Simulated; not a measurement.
# Mg on Cu(110): change of the work function, part 2 of 4

Wanted: Δφ(θ) for Mg/Cu(110), starting from the hollow site.

Plane-wave DFT, PBE, built-in PAW.

So far, work function, upper face (eV): step 2 (the clean slab) 4.43.

## (3) Adsorbate added, k-mesh 4×4×1, coverage 0.111 ML

System of this step: Mg/Cu(110). The cell holds 37 atoms: 36 Cu and 1 Mg. Cell: a = 10.830 Å, b = 7.658 Å, c = 23.533 Å, α = 90.0°, β = 90.0°, γ = 90.0°. Vacuum lies along c.

The clean slab as it ended is repeated in the plane and the adsorbate is set on one face; the cell's size fixes the coverage, and the k-mesh shrinks with it to keep the sampling density about even. Adsorbate and upper layers relax, since the dipole depends on the height.

input.yaml

```yaml
crystal:
  lattice:
    - [10.83, 0.0, 0.0]
    - [0.0, 7.6579664403, 0.0]
    - [0.0, 0.0, 23.5327819368]
  atoms:
    - { symbol: Cu, position: [0.1666666667, 0.1666666667, 0.3824452215] }
    - { symbol: Cu, position: [0.0, 0.0, 0.4366813821] }
    - { symbol: Cu, position: [0.1666666667, 0.1666666667, 0.4941487881] }
    - { symbol: Cu, position: [0.0, 0.0, 0.5437113588] }
    - { symbol: Cu, position: [0.1666666667, 0.5, 0.3824452215] }
    - { symbol: Cu, position: [0.0, 0.3333333333, 0.4366813821] }
    - { symbol: Cu, position: [0.1666666667, 0.5, 0.4941487881] }
    - { symbol: Cu, position: [0.0, 0.3333333333, 0.5437113588] }
    - { symbol: Cu, position: [0.1666666667, 0.8333333333, 0.3824452215] }
    - { symbol: Cu, position: [0.0, 0.6666666667, 0.4366813821] }
    - { symbol: Cu, position: [0.1666666667, 0.8333333333, 0.4941487881] }
    - { symbol: Cu, position: [0.0, 0.6666666667, 0.5437113588] }
    - { symbol: Cu, position: [0.5, 0.1666666667, 0.3824452215] }
    - { symbol: Cu, position: [0.3333333333, 0.0, 0.4366813821] }
    - { symbol: Cu, position: [0.5, 0.1666666667, 0.4941487881] }
    - { symbol: Cu, position: [0.3333333333, 0.0, 0.5437113588] }
    - { symbol: Cu, position: [0.5, 0.5, 0.3824452215] }
    - { symbol: Cu, position: [0.3333333333, 0.3333333333, 0.4366813821] }
    - { symbol: Cu, position: [0.5, 0.5, 0.4941487881] }
    - { symbol: Cu, position: [0.3333333333, 0.3333333333, 0.5437113588] }
    - { symbol: Cu, position: [0.5, 0.8333333333, 0.3824452215] }
    - { symbol: Cu, position: [0.3333333333, 0.6666666667, 0.4366813821] }
    - { symbol: Cu, position: [0.5, 0.8333333333, 0.4941487881] }
    - { symbol: Cu, position: [0.3333333333, 0.6666666667, 0.5437113588] }
    - { symbol: Cu, position: [0.8333333333, 0.1666666667, 0.3824452215] }
    - { symbol: Cu, position: [0.6666666667, 0.0, 0.4366813821] }
    - { symbol: Cu, position: [0.8333333333, 0.1666666667, 0.4941487881] }
    - { symbol: Cu, position: [0.6666666667, 0.0, 0.5437113588] }
    - { symbol: Cu, position: [0.8333333333, 0.5, 0.3824452215] }
    - { symbol: Cu, position: [0.6666666667, 0.3333333333, 0.4366813821] }
    - { symbol: Cu, position: [0.8333333333, 0.5, 0.4941487881] }
    - { symbol: Cu, position: [0.6666666667, 0.3333333333, 0.5437113588] }
    - { symbol: Cu, position: [0.8333333333, 0.8333333333, 0.3824452215] }
    - { symbol: Cu, position: [0.6666666667, 0.6666666667, 0.4366813821] }
    - { symbol: Cu, position: [0.8333333333, 0.8333333333, 0.4941487881] }
    - { symbol: Cu, position: [0.6666666667, 0.6666666667, 0.5437113588] }
    - { symbol: Mg, position: [0.1666666667, 0.1666666667, 0.6175547785] }
kpoints:
  mp_grid: { grid: [4, 4, 1] }
hamiltonian:
  xc: pbe
scf:
  occupations: { method: fermi_dirac, width: 0.1 }
  convergence: { dr2_threshold: 1.0e-08 }
efield:
  axis: 3
  dipole_correction: true
  ramp_position: 0.97
  ramp_width: 0.06
relax:
  f_tol: 0.02
  max_steps: 60
  constraints:
    - { sites: [0, 1, 4, 5, 8, 9, 12, 13, 16, 17, 20, 21, 24, 25, 28, 29, 32, 33] }
output:
  write_potential: true
  write_density: true
  volumetric_format: npy
```

The run is started by

```bash
dft run input.yaml --threads 4 --pin off --max-ram 16384MiB --backend cpu --events-out ev --progress --plain --runs-dir out
```

Numbers of over 12 decimals in the logs are rounded to 6 here.

What it wrote:

```text
[...]
Crystal: 37 atoms, lattice volume = 1951.710 Å³
Basis set: ecut = 420 eV, 38155 PW (Γ), exchange–correlation on 150×108×320 points (8 copies of the dense FFT grid, shifted against one another)
Bands: 417, of which v1, the nominal top of the filled ones, is band 347 counted from 1 (346 counted from 0)
Symmetry: 4 space group operations
[...]
k-points: 9 of 16
[...]
SCF iter   1: F=—  HF=-240413.955583 eV  |F-HF|=—  |Δ(HF+E_count)|=         —  Δρ=1.81e-3  dr2=3.80e-1  ethr=1.77e-3  p=0.204 e·Å  D=1.89e-2 V/Å  ΔV_dip=-0.44 eV  dr2_dipole=5.16e-2  V_vac-E_F(+/−)=3.83/4.28 eV  ⟨swp⟩=9.8  Hψ=18261  notcnv=0  defer=181
[...]
SCF iter  13: F=-240413.953508 eV  HF=-240413.953508 eV  |F-HF|=3.70e-8  |Δ(HF+E_count)|=   9.14e-8  Δρ=5.58e-7  dr2=5.29e-9  ethr=1.44e-12  p=0.280 e·Å  D=2.59e-2 V/Å  ΔV_dip=-0.61 eV  dr2_dipole=1.07e-10  V_vac-E_F(+/−)=3.79/4.40 eV  ⟨swp⟩=8.4  Hψ=22258  notcnv=0
SCF 1 converged in 13 iterations: F = -240413.953508 eV  dr2 = 5.29e-9
[...]
relax step   1: F+E_penalty+E_count = -240413.95350788 eV  Δ(F+E_penalty+E_count) = +0.000e0 eV  max|allowed force component| = 8.414e-1 eV/Å  Δτ_max = 0.0000 Å  (13 SCF iters, accepted)
[...]
SCF iter   1: F=—  HF=-240414.079384 eV  |F-HF|=—  |Δ(HF+E_count)|=         —  Δρ=8.94e-4  dr2=2.38e-2  ethr=1.93e-6  p=0.280 e·Å  D=2.59e-2 V/Å  ΔV_dip=-0.61 eV  dr2_dipole=7.29e-4  V_vac-E_F(+/−)=3.80/4.41 eV  ⟨swp⟩=3.4  Hψ=17046  notcnv=0  defer=163
[...]
eigensolver tolerance schedule calibrated: the retry pair's looser diagonalisation under-reported the residual by θ = 0.44 (0.14/decade); ethr = c·dr2/N_el runs at the constant in force after the calibration composes with the one it found (an armed cap, an earlier calibration), c = 5.4e-2
[...]
SCF iter   2: F=—  HF=-240414.081622 eV  |F-HF|=—  |Δ(HF+E_count)|=   2.24e-3  Δρ=1.25e-3  dr2=2.58e-2  ethr=1.85e-6  p=0.267 e·Å  D=2.47e-2 V/Å  ΔV_dip=-0.58 eV  dr2_dipole=5.74e-5  V_vac-E_F(+/−)=3.83/4.41 eV  ⟨swp⟩=2.9  Hψ=7430  notcnv=0  defer=163
[...]
SCF iter  11: F=-240414.075709 eV  HF=-240414.075709 eV  |F-HF|=7.96e-8  |Δ(HF+E_count)|=   2.47e-7  Δρ=5.50e-7  dr2=5.50e-9  ethr=1.00e-12  p=0.253 e·Å  D=2.35e-2 V/Å  ΔV_dip=-0.55 eV  dr2_dipole=1.95e-10  V_vac-E_F(+/−)=3.85/4.41 eV  ⟨swp⟩=7.0  Hψ=25958  notcnv=0
SCF 2 converged in 11 iterations: F = -240414.075709 eV  dr2 = 5.50e-9
relax step   2: F+E_penalty+E_count = -240414.07570876 eV  Δ(F+E_penalty+E_count) = -1.222e-1 eV  max|allowed force component| = 3.146e-1 eV/Å  Δτ_max = 0.1927 Å  (11 SCF iters, accepted)
SCF iter   1: F=—  HF=-240414.105497 eV  |F-HF|=—  |Δ(HF+E_count)|=         —  Δρ=1.01e-3  dr2=1.67e-2  ethr=1.44e-5  p=0.253 e·Å  D=2.35e-2 V/Å  ΔV_dip=-0.55 eV  dr2_dipole=5.13e-4  V_vac-E_F(+/−)=3.86/4.41 eV  ⟨swp⟩=9.3  Hψ=17733  notcnv=0  defer=108
[...]
SCF iter  11: F=-240414.100514 eV  HF=-240414.100514 eV  |F-HF|=7.47e-8  |Δ(HF+E_count)|=   4.34e-8  Δρ=4.10e-7  dr2=4.17e-9  ethr=1.44e-12  p=0.232 e·Å  D=2.15e-2 V/Å  ΔV_dip=-0.51 eV  dr2_dipole=1.70e-10  V_vac-E_F(+/−)=3.91/4.41 eV  ⟨swp⟩=7.1  Hψ=25088  notcnv=0
SCF 3 converged in 11 iterations: F = -240414.100514 eV  dr2 = 4.17e-9
relax step   3: F+E_penalty+E_count = -240414.10051386 eV  Δ(F+E_penalty+E_count) = -2.481e-2 eV  max|allowed force component| = 1.427e-1 eV/Å  Δτ_max = 0.1142 Å  (11 SCF iters, accepted)
[...]
relax step   4: F+E_penalty+E_count = -240414.10374985 eV  Δ(F+E_penalty+E_count) = -3.236e-3 eV  max|allowed force component| = 1.323e-1 eV/Å  Δτ_max = 0.0375 Å  (11 SCF iters, accepted)
SCF iter   1: F=—  HF=-240414.109300 eV  |F-HF|=—  |Δ(HF+E_count)|=         —  Δρ=6.89e-4  dr2=4.57e-3  ethr=6.30e-6  p=0.228 e·Å  D=2.12e-2 V/Å  ΔV_dip=-0.50 eV  dr2_dipole=3.53e-5  V_vac-E_F(+/−)=3.91/4.41 eV  ⟨swp⟩=6.0  Hψ=11645  notcnv=0  defer=44
[...]
SCF iter  10: F=-240414.106885 eV  HF=-240414.106885 eV  |F-HF|=5.38e-8  |Δ(HF+E_count)|=   3.77e-8  Δρ=4.96e-7  dr2=3.77e-9  ethr=1.44e-12  p=0.229 e·Å  D=2.13e-2 V/Å  ΔV_dip=-0.50 eV  dr2_dipole=3.23e-11  V_vac-E_F(+/−)=3.91/4.41 eV  ⟨swp⟩=8.2  Hψ=22380  notcnv=0
SCF 5 converged in 10 iterations: F = -240414.106885 eV  dr2 = 3.77e-9
relax step   5: F+E_penalty+E_count = -240414.10688529 eV  Δ(F+E_penalty+E_count) = -3.135e-3 eV  max|allowed force component| = 6.224e-3 eV/Å  Δτ_max = 0.0176 Å  (10 SCF iters, accepted)
NSCF: frozen V_eff on 9 k-points
[...]
WARN: The output density's exchange-correlation potential varies sharply where the density is thin. Do not read a vacuum level from v_tot or v_xc, or from such a field of the output density. On a cell that repeats whose density bears no net charge and no dipole along the vacuum's axis use v_es (v_loc + v_h of the components); under efield.dipole_correction with no amplitude use v_es + v_field, which holds any externa [...]
SCF converged after 10 iterations
Free energy (F): -240414.106885 eV
[...]
Internal energy: -240413.609545 eV  (E = F + TS)
E sigma→0 (E₀):  -240413.858215 eV
Entropy (-TS):   -0.497340 eV (-13.442 meV/atom)
Fermi energy:    0.544953 eV
Dipole field:    D = 0.021270 V/Å  (p = 0.229413 e·Å, saw-weighted, corrected)
Work function:   Φ+ = 3.9107 eV   Φ− = 4.4113 eV
[...]
--- Forces (eV/Å), atoms counted from 1 ---
  atom   1  Cu    -0.00000000    -0.00000000     0.34560501
  atom   2  Cu    -0.00251388    -0.02186752    -0.38085699
  atom   3  Cu    -0.00000000    -0.00000000     0.00622381
  atom   4  Cu    -0.00065859    -0.00380072    -0.00104480
  atom   5  Cu     0.00000000    -0.02809073     0.46135441
  atom   6  Cu    -0.00251388     0.02186752    -0.38085699
  atom   7  Cu     0.00000000    -0.00117854    -0.00084471
  atom   8  Cu    -0.00065859     0.00380072    -0.00104480
  atom   9  Cu    -0.00000000     0.02809073     0.46135441
  atom  10  Cu     0.04650045    -0.00000000    -0.32320430
  atom  11  Cu    -0.00000000     0.00117854    -0.00084471
  atom  12  Cu    -0.00072469     0.00000000    -0.00409767
  atom  13  Cu     0.00131646     0.00000000     0.37421175
  atom  14  Cu     0.00251388    -0.02186752    -0.38085699
  atom  15  Cu    -0.00220037     0.00000000    -0.00098308
  atom  16  Cu     0.00065859    -0.00380072    -0.00104480
  atom  17  Cu     0.00044012     0.00668128     0.39061956
  atom  18  Cu     0.00251388     0.02186752    -0.38085699
  atom  19  Cu    -0.00049105    -0.00097931     0.00137479
  atom  20  Cu     0.00065859     0.00380072    -0.00104480
  atom  21  Cu     0.00044012    -0.00668128     0.39061956
  atom  22  Cu    -0.04650045     0.00000000    -0.32320430
  atom  23  Cu    -0.00049105     0.00097931     0.00137479
  atom  24  Cu     0.00072469    -0.00000000    -0.00409767
  atom  25  Cu    -0.00131646    -0.00000000     0.37421175
  atom  26  Cu     0.00000000    -0.02932162    -0.46757748
  atom  27  Cu     0.00220037    -0.00000000    -0.00098308
  atom  28  Cu    -0.00000000     0.00039326     0.00154782
  atom  29  Cu    -0.00044012     0.00668128     0.39061956
  atom  30  Cu    -0.00000000     0.02932162    -0.46757748
  atom  31  Cu     0.00049105    -0.00097931     0.00137479
  atom  32  Cu     0.00000000    -0.00039326     0.00154782
  atom  33  Cu    -0.00044012    -0.00668128     0.39061956
  atom  34  Cu     0.00000000     0.00000000    -0.47522818
  atom  35  Cu     0.00049105     0.00097931     0.00137479
  atom  36  Cu     0.00000000     0.00000000     0.00165152
  atom  37  Mg    -0.00000000    -0.00000000     0.00058198
  max |Σ_I F_I| component: 1.79e-5 eV/Å
--- Band table (eV; the first three rows and the last of 9) ---
  k-point 0: bands = [... 343 lower, -0.3041, -0.2531, 0.3527, 0.3732, 0.5633, 0.6096, 0.6537, 0.6651, ... 66 higher]
  k-point 1: bands = [... 343 lower, -0.1172, -0.0169, -0.0164, 0.1826, 0.6065, 0.7378, 0.9575, 1.2047, ... 66 higher]
  k-point 2: bands = [... 343 lower, 0.4993, 0.5358, 0.5636, 0.6184, 0.6192, 0.8697, 0.9175, 0.9556, ... 66 higher]
  k-point 8: bands = [... 343 lower, 0.5136, 0.6012, 0.6400, 0.6980, 0.7122, 0.7141, 0.7261, 0.7288, ... 66 higher]
--- Relaxed structure (5 steps of the walk, 5 accepted, 0 SCFs on fresh bases) ---
  F+E_penalty+E_count = -240414.10688529 eV   max|allowed force component| = 6.224e-3 eV/Å
  atoms:
    - { symbol: Cu, position: [0.166667, 0.166667, 0.382445] }
    - { symbol: Cu, position: [1.6666659794015235e-11, 1.6666659794015235e-11, 0.436681] }
    - { symbol: Cu, position: [0.166667, 0.166667, 0.492753] }
    - { symbol: Cu, position: [-0.00529878, 0.000910668, 0.544487] }
    - { symbol: Cu, position: [0.166667, 0.500000, 0.382445] }
    - { symbol: Cu, position: [1.6666659794015235e-11, 0.333333, 0.436681] }
    - { symbol: Cu, position: [0.166667, 0.499495, 0.495531] }
    - { symbol: Cu, position: [-0.00529878, 0.332423, 0.544487] }
    - { symbol: Cu, position: [0.166667, 0.833333, 0.382445] }
    - { symbol: Cu, position: [1.6666659794015235e-11, 0.666667, 0.436681] }
    - { symbol: Cu, position: [0.166667, 0.833839, 0.495531] }
    - { symbol: Cu, position: [-0.0020838, 0.666667, 0.543958] }
    - { symbol: Cu, position: [0.500000, 0.166667, 0.382445] }
    - { symbol: Cu, position: [0.333333, 1.6666659794015235e-11, 0.436681] }
    - { symbol: Cu, position: [0.502021, 0.166667, 0.493224] }
    - { symbol: Cu, position: [0.338632, 0.000910668, 0.544487] }
    - { symbol: Cu, position: [0.500000, 0.500000, 0.382445] }
    - { symbol: Cu, position: [0.333333, 0.333333, 0.436681] }
    - { symbol: Cu, position: [0.500990, 0.500559, 0.493631] }
    - { symbol: Cu, position: [0.338632, 0.332423, 0.544487] }
    - { symbol: Cu, position: [0.500000, 0.833333, 0.382445] }
    - { symbol: Cu, position: [0.333333, 0.666667, 0.436681] }
    - { symbol: Cu, position: [0.500990, 0.832774, 0.493631] }
    - { symbol: Cu, position: [0.335417, 0.666667, 0.543958] }
    - { symbol: Cu, position: [0.833333, 0.166667, 0.382445] }
    - { symbol: Cu, position: [0.666667, 1.6666659794015235e-11, 0.436681] }
    - { symbol: Cu, position: [0.831312, 0.166667, 0.493224] }
    - { symbol: Cu, position: [0.666667, -0.000412231, 0.543739] }
    - { symbol: Cu, position: [0.833333, 0.500000, 0.382445] }
    - { symbol: Cu, position: [0.666667, 0.333333, 0.436681] }
    - { symbol: Cu, position: [0.832343, 0.500559, 0.493631] }
    - { symbol: Cu, position: [0.666667, 0.333746, 0.543739] }
    - { symbol: Cu, position: [0.833333, 0.833333, 0.382445] }
    - { symbol: Cu, position: [0.666667, 0.666667, 0.436681] }
    - { symbol: Cu, position: [0.832343, 0.832774, 0.493631] }
    - { symbol: Cu, position: [0.666667, 0.666667, 0.543898] }
    - { symbol: Mg, position: [0.166667, 0.166667, 0.604510] }
```

Elapsed: 39 min, on 4 threads of Arm Neoverse V1, shared host; peak memory 13 GiB; 2.4 h of CPU time.

Relaxation path:

```
step  energy less that of the first step (eV)  largest force component (eV/Å)
   1                                   0.0000                          0.8414
   2                                  -0.1222                          0.3146
   3                                  -0.1470                          0.1427
   4                                  -0.1502                          0.1323
   5                                  -0.1534                          0.0062
```

The run keeps the 4 symmetry operations that it works with, so distortions that break them were not tested.

The atoms that moved most (Å):

```
atom      dx      dy      dz  length
Mg37   0.000   0.000  -0.307   0.307
 Cu8  -0.057  -0.007   0.018   0.061
 Cu4  -0.057   0.007   0.018   0.061
Cu20   0.057  -0.007   0.018   0.061
Cu16   0.057   0.007   0.018   0.061
 Cu3   0.000   0.000  -0.033   0.033
Cu11   0.000   0.004   0.033   0.033
 Cu7   0.000  -0.004   0.033   0.033
```

The relaxed structure:

```xyz
37
Lattice="10.8300 0.0000 0.0000 0.0000 7.6580 0.0000 0.0000 0.0000 23.5328" Properties=species:S:1:pos:R:3
Cu    1.8050    1.2763    9.0000
Cu    0.0000    0.0000   10.2763
Cu    1.8050    1.2763   11.5959
Cu   -0.0574    0.0070   12.8133
Cu    1.8050    3.8290    9.0000
Cu    0.0000    2.5527   10.2763
Cu    1.8050    3.8251   11.6612
Cu   -0.0574    2.5457   12.8133
Cu    1.8050    6.3816    9.0000
Cu    0.0000    5.1053   10.2763
Cu    1.8050    6.3855   11.6612
Cu   -0.0226    5.1053   12.8008
Cu    5.4150    1.2763    9.0000
Cu    3.6100    0.0000   10.2763
Cu    5.4369    1.2763   11.6069
Cu    3.6674    0.0070   12.8133
Cu    5.4150    3.8290    9.0000
Cu    3.6100    2.5527   10.2763
Cu    5.4257    3.8333   11.6165
Cu    3.6674    2.5457   12.8133
Cu    5.4150    6.3816    9.0000
Cu    3.6100    5.1053   10.2763
Cu    5.4257    6.3774   11.6165
Cu    3.6326    5.1053   12.8008
Cu    9.0250    1.2763    9.0000
Cu    7.2200    0.0000   10.2763
Cu    9.0031    1.2763   11.6069
Cu    7.2200   -0.0032   12.7957
Cu    9.0250    3.8290    9.0000
Cu    7.2200    2.5527   10.2763
Cu    9.0143    3.8333   11.6165
Cu    7.2200    2.5558   12.7957
Cu    9.0250    6.3816    9.0000
Cu    7.2200    5.1053   10.2763
Cu    9.0143    6.3774   11.6165
Cu    7.2200    5.1053   12.7994
Mg    1.8050    1.2763   14.2258
```

Numbers from this step:

```yaml
energy_at_zero_smearing: -240413.8582 eV
work_function_upper_face: 3.911 eV
work_function_lower_face: 4.411 eV
dipole_along_the_normal: 0.2294 e·Å
step_between_the_vacuum_levels: -0.5005 eV
```

Running mean over 1.276 Å of the planar mean; the ramp of the sawtooth is left out. The electron's electrostatic potential energy less the Fermi level by z:

z (Å), electron's electrostatic potential energy less the Fermi level (eV) and a bar from the least value:
```
        3       4.41 ##############################
        4       4.41 ##############################
        5       4.41 ##############################
        6       4.39 ##############################
        7       4.16 #############################
        8       0.96 #######################
        9      -7.50 ####
       10      -8.64 ##
       11      -8.24 ###
       12      -9.54 
       13      -6.93 ######
       14       1.10 #######################
       15       3.26 ############################
       16       3.83 #############################
       17       3.90 #############################
       18       3.91 #############################
       19       3.91 #############################
       20       3.91 #############################
```

The relaxation took 5 steps and lowered the energy by 0.15 eV; the largest force on the free atoms ends at 0.0062 eV/Å.

The covered face has 3.91 eV, -0.52 eV against the clean one; the bare back face has moved by -0.02 eV, a measure of how thin the slab is.

(Continued in part 3 of 4.)

[Logs are printed without paths, hosts, clocks, repeated set-up lines and the standing remarks that a program may print on its own settings, such as how far it seeks lower states.]

[Hosts, paths, dates, database ids (printed as entryN), source tags and the programs' standing remarks are cut or masked in the printed files.]

[Maps of the electrostatic potential energy from the program leave out the sawtooth potential of an applied field or a dipole correction, so their vacuum need not be flat; planar profiles and work functions include it.]
